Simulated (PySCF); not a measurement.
Ligand exchange on a metal centre used in film growth or etching (Zr OH-NH2). All species are isolated molecules in the gas phase. One relaxed conformer stands for each flexible species; it need not be the lowest.

Method: PySCF with PBE-D3(BJ)/def2-TZVP // PBE-D3(BJ)/def2-SVP. All candidates: neutral, multiplicity 1. 

```yaml
HOMO: -5.34 eV
HOMO–LUMO gap: 4.50 eV
LUMO: -0.84 eV
```

Task: Which member has these values?
A. [Zr(NH2)4]
B. [Zr(OH)4]
C. [Zr(OH)3(NH2)]

Result: A, [Zr(NH2)4]. The others give [Zr(OH)3(NH2)]: -5.56 eV, 4.84 eV, -0.73 eV; [Zr(OH)4]: -6.77 eV, 6.12 eV, -0.64 eV
